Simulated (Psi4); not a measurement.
Br$_{3}$Si, charge +1, singlet (typed; the unrestricted solution is spin-contaminated), geometry from GFN2-xTB (a state made from the parent by changing its charge), with bond 1-2 at 3.0 times its length; HF/STO-3G in Psi4 1.11.

Here is a job for Psi4.
```
memory 2 GB

molecule {
1 1
  Br    6.05073752   -2.20225927    0.06366042
  Si    0.00017420    0.00030098   -0.01683705
  Br   -1.64382265   -1.37963243   -0.03942368
  Br   -0.37327567    2.11339781    0.03616306
}

set basis sto-3g
set reference uhf
set stability_analysis follow
set scf_type pk

energy('scf')
print_variables()
```

### Question
What does Psi4 print? Leave out banner, timings and long lists.

### Answer

```
   => Loading Basis Set <=

    Name: STO-3G
    Role: ORBITAL
    Keyword: BASIS

         ---------------------------------------------------------
                                   SCF
               by Justin Turney, Rob Parrish, Andy Simmonett
                          and Daniel G. A. Smith
                              UHF Reference
         ---------------------------------------------------------

  ==> Geometry <==

    Molecular point group: c1
    Full point group: C1

    Geometry (in Angstrom), charge = 1, multiplicity = 1:

       Center              X                  Y                   Z               Mass
    ------------   -----------------  -----------------  -----------------  -----------------
         BR           4.848264654343    -1.764523361101     0.047434184105    78.918337600000
         SI          -1.202298665657     0.438036888899    -0.033063285895    27.976926534650
         BR          -2.846295515657    -0.941896521101    -0.055649915895    78.918337600000
         BR          -1.575748535657     2.551133718899     0.019936824105    78.918337600000

  Running in c1 symmetry.

  Rotational constants: A =      0.03091  B =      0.00558  C =      0.00473 [cm^-1]
  Rotational constants: A =    926.63721  B =    167.31078  C =    141.72308 [MHz]
  Nuclear repulsion =  623.757195584823876

  Charge       = 1
  Multiplicity = 1
  Electrons    = 118
  Nalpha       = 59
  Nbeta        = 59

  ==> Algorithm <==

  SCF Algorithm Type is PK.
  DIIS enabled.
  MOM disabled.
  Fractional occupation disabled.
  Guess Type is SAD.
  Energy threshold   = 1.00e-06
  Density threshold  = 1.00e-06
  Integral threshold = 1.00e-12

  ==> Primary Basis <==

  Basis Set: STO-3G
    Blend: STO-3G
    Number of shells: 29
    Number of basis functions: 63
    Number of Cartesian functions: 66
    Spherical Harmonics?: true
    Max angular momentum: 2

  ==> Integral Setup <==

  Using in-core PK algorithm.
   Calculation information:
      Number of atoms:                   4
      Number of AO shells:              29
      Number of primitives:             87
      Number of atomic orbitals:        66
      Number of basis functions:        63

      Integral cutoff                 1.00e-12
      Number of threads:                 1

  Performing in-core PK
  Using 4066272 doubles for integral storage.
  We computed 23872 shell quartets total.
  Whereas there are 94830 unique shell quartets.

  ==> DiskJK: Disk-Based J/K Matrices <==

    J tasked:                  Yes
    K tasked:                  Yes
    wK tasked:                  No
    Schwarz Cutoff:          1E-12

  Minimum eigenvalue in the overlap matrix is 3.6373831903E-01.
  Reciprocal condition number of the overlap matrix is 2.0953279780E-01.
    Using symmetric orthogonalization.

  ==> Pre-Iterations <==

  SCF Guess: Superposition of Atomic Densities via on-the-fly atomic UHF (no occupation information).

   -------------------------
    Irrep   Nso     Nmo
   -------------------------
     A         63      63
   -------------------------
    Total      63      63
   -------------------------

  ==> Iterations <==

                        Total Energy        Delta E     RMS |[F,P]|

   @UHF iter SAD: -7914.96920489247168   -7.91497e+03   0.00000e+00
   @UHF iter   1: -7918.41042682043553   -3.44122e+00   9.63359e-03 DIIS/ADIIS
   @UHF iter   2: -7911.47312781166602    6.93730e+00   9.70084e-03 DIIS/ADIIS
   @UHF iter   3: -7918.82836968851825   -7.35524e+00   4.75275e-03 DIIS/ADIIS
   @UHF iter   4: -7918.90579960280775   -7.74299e-02   1.93678e-03 DIIS/ADIIS
   @UHF iter   5: -7911.66324975451062    7.24255e+00   7.34701e-03 DIIS/ADIIS
   @UHF iter   6: -7916.77339428006871   -5.11014e+00   6.71388e-03 DIIS/ADIIS
   @UHF iter   7: -7916.78707109295647   -1.36768e-02   6.28457e-03 DIIS/ADIIS
   @UHF iter   8: -7916.78966932003823   -2.59823e-03   6.23165e-03 DIIS/ADIIS
   @UHF iter   9: -7919.18939668439089   -2.39973e+00   1.56542e-03 DIIS/ADIIS
   @UHF iter  10: -7919.19401349931013   -4.61681e-03   1.22990e-03 DIIS/ADIIS
   @UHF iter  11: -7919.19842487458391   -4.41138e-03   8.24513e-04 DIIS/ADIIS
   @UHF iter  12: -7919.19946180288753   -1.03693e-03   6.68170e-04 DIIS/ADIIS
   @UHF iter  13: -7918.89446434619913    3.04997e-01   2.45884e-03 DIIS/ADIIS
   @UHF iter  14: -7918.89555937873774   -1.09503e-03   2.40526e-03 DIIS/ADIIS
   @UHF iter  15: -7918.89831541725016   -2.75604e-03   2.27074e-03 DIIS/ADIIS
   @UHF iter  16: -7918.89871532603956   -3.99909e-04   2.24992e-03 DIIS/ADIIS
   @UHF iter  17: -7918.89745617983135    1.25915e-03   2.31731e-03 DIIS/ADIIS
   @UHF iter  18: -7919.19964099922800   -3.02185e-01   6.30828e-04 DIIS/ADIIS
   @UHF iter  19: -7919.19961492785387    2.60714e-05   6.27031e-04 DIIS/ADIIS
   @UHF iter  20: -7919.19991638145893   -3.01454e-04   5.68793e-04 DIIS/ADIIS
   @UHF iter  21: -7918.90147966510358    2.98437e-01   2.12386e-03 DIIS/ADIIS
   @UHF iter  22: -7918.90138159286107    9.80722e-05   2.12825e-03 DIIS/ADIIS
   @UHF iter  23: -7919.19970156782438   -2.98320e-01   6.11122e-04 DIIS/ADIIS
   @UHF iter  24: -7918.89919058017949    3.00511e-01   2.25694e-03 DIIS/ADIIS
   @UHF iter  25: -7918.89920205456019   -1.14744e-05   2.25454e-03 DIIS/ADIIS
   @UHF iter  26: -7918.89917979321945    2.22613e-05   2.24684e-03 DIIS/ADIIS
   @UHF iter  27: -7918.89975274774406   -5.72955e-04   2.21684e-03 DIIS/ADIIS
   @UHF iter  28: -7918.90044499590476   -6.92248e-04   2.19351e-03 DIIS/ADIIS
   @UHF iter  29: -7918.89772337115028    2.72162e-03   2.32880e-03 DIIS/ADIIS
   @UHF iter  30: -7919.19884655543956   -3.01123e-01   7.54334e-04 DIIS/ADIIS
   @UHF iter  31: -7919.20049395606020   -1.64740e-03   5.48704e-04 DIIS/ADIIS
   @UHF iter  32: -7918.91266965202431    2.87824e-01   2.60312e-03 DIIS/ADIIS
   @UHF iter  33: -7918.91752676390752   -4.85711e-03   2.65838e-03 DIIS/ADIIS
   @UHF iter  34: -7918.92492377037979   -7.39701e-03   2.77309e-03 DIIS/ADIIS
   @UHF iter  35: -7918.92044403546242    4.47973e-03   2.72509e-03 DIIS/ADIIS
   @UHF iter  36: -7918.92936844652650   -8.92441e-03   2.82752e-03 DIIS/ADIIS
   @UHF iter  37: -7918.96959928898468   -4.02308e-02   3.24590e-03 DIIS/ADIIS
   @UHF iter  38: -7918.93821135013241    3.13879e-02   2.93338e-03 DIIS/ADIIS
   @UHF iter  39: -7918.90356486260862    3.46465e-02   2.71864e-03 DIIS/ADIIS
   @UHF iter  40: -7918.95838751998690   -5.48227e-02   3.18085e-03 DIIS/ADIIS
   @UHF iter  41: -7919.20007489486488   -2.41687e-01   2.33072e-03 DIIS/ADIIS
   @UHF iter  42: -7919.20950607344366   -9.43118e-03   1.51729e-03 DIIS/ADIIS
   @UHF iter  43: -7919.23745546850023   -2.79494e-02   9.90794e-04 DIIS/ADIIS
   @UHF iter  44: -7919.24436856116154   -6.91309e-03   1.02279e-03 DIIS/ADIIS
   @UHF iter  45: -7919.25090095935684   -6.53240e-03   5.29202e-04 DIIS/ADIIS
   @UHF iter  46: -7919.25349245318557   -2.59149e-03   3.15751e-04 DIIS/ADIIS
   @UHF iter  47: -7919.25468343145076   -1.19098e-03   4.89176e-05 DIIS
   @UHF iter  48: -7919.25471088535778   -2.74539e-05   5.35480e-07 DIIS
   @UHF iter  49: -7919.25471087978167    5.57611e-09   8.51937e-07 DIIS
  Energy and wave function converged.

    Negative totally symmetric eigenvalue detected: -0.286570
    Wavefunction unstable!
    Lowest UHF->UHF stability eigenvalues:
       A -0.286570

    Rotating orbitals by 0.5 * pi / 2 radians along unstable eigenvector.
    Running SCF again with the rotated orbitals.
   @UHF iter  50: -7919.26198544374438   -7.91926e+03   3.78057e-03 DIIS/ADIIS
   @UHF iter  51: -7919.39604208532546   -1.34057e-01   1.07092e-03 DIIS/ADIIS
   @UHF iter  52: -7919.40285808929366   -6.81600e-03   3.77173e-04 DIIS/ADIIS
   @UHF iter  53: -7919.40362757862840   -7.69489e-04   1.11432e-04 DIIS/ADIIS
   @UHF iter  54: -7919.40384800457650   -2.20426e-04   5.91593e-05 DIIS
   @UHF iter  55: -7919.40394302026471   -9.50157e-05   1.92608e-05 DIIS
   @UHF iter  56: -7919.40394767693761   -4.65667e-06   5.08589e-06 DIIS
   @UHF iter  57: -7919.40394803680647   -3.59869e-07   1.26086e-06 DIIS
   @UHF iter  58: -7919.40394806064796   -2.38415e-08   4.64283e-07 DIIS
    Negative totally symmetric eigenvalue detected: -0.000008
    Wavefunction unstable!
    Lowest UHF->UHF stability eigenvalues:
       A -0.000008

    Rotating orbitals by 0.5 * pi / 2 radians along unstable eigenvector.
    There's still a negative eigenvalue. Try modifying FOLLOW_STEP_SCALE
    or increasing MAX_ATTEMPTS (not available for PK integrals).

  ==> Post-Iterations <==

   @Spin Contamination Metric:   1.015804940E+00
   @S^2 Expected:                0.000000000E+00
   @S^2 Observed:                1.015804940E+00
   @S   Expected:                0.000000000E+00
   @S   Observed:                0.000000000E+00

    Orbital Energies [Eh]
    ---------------------

    Alpha Occupied:

[...]
    Alpha Virtual:

[...]
      63A      0.118616

    Beta Occupied:

[...]
    Beta Virtual:

[...]
      63A      0.172937

    Final Occupation by Irrep:
              A
    DOCC [    59 ]
    SOCC [     0 ]
    NA   [    59 ]
    NB   [    59 ]

  @UHF Final Energy: -7919.40394806064796

   => Energetics <=

    Nuclear Repulsion Energy =            623.7571955848238758
    One-Electron Energy =              -12303.7388429974926112
    Two-Electron Energy =                3760.5776993520212272
    Total Energy =                      -7919.4039480606479628

  UHF NO Occupations:
  HONO-2 :   57  A 1.9981207
  HONO-1 :   58  A 1.9949090
  HONO-0 :   59  A 1.0000009
  LUNO+0 :   60  A 0.9999991
  LUNO+1 :   61  A 0.0050910
  LUNO+2 :   62  A 0.0018793
  LUNO+3 :   63  A 0.0009474

Computation Completed

Properties will be evaluated at   0.000000,   0.000000,   0.000000 [a0]

Properties computed using the SCF density matrix

 Multipole Moments:

 ------------------------------------------------------------------------------------
     Multipole            Electronic (a.u.)      Nuclear  (a.u.)        Total (a.u.)
 ------------------------------------------------------------------------------------

 L = 1.  Multiply by 2.5417464519 to convert [e a0] to [Debye]
 Dipole X            :          1.0767571           -3.6178055           -2.5410484
 Dipole Y            :         -0.3925464            1.3180854            0.9255390
 Dipole Z            :          0.0410904           -0.0994899           -0.0583995
 Magnitude           :                                                    2.7049879

 ------------------------------------------------------------------------------------

  Variable Map:
  ----------------------------------------------------------------------------
[...]
  Array Variable Map:
  ----------------------------------------------------------------------------
[...]
[...]
```

The run did not converge; its last values are not results.
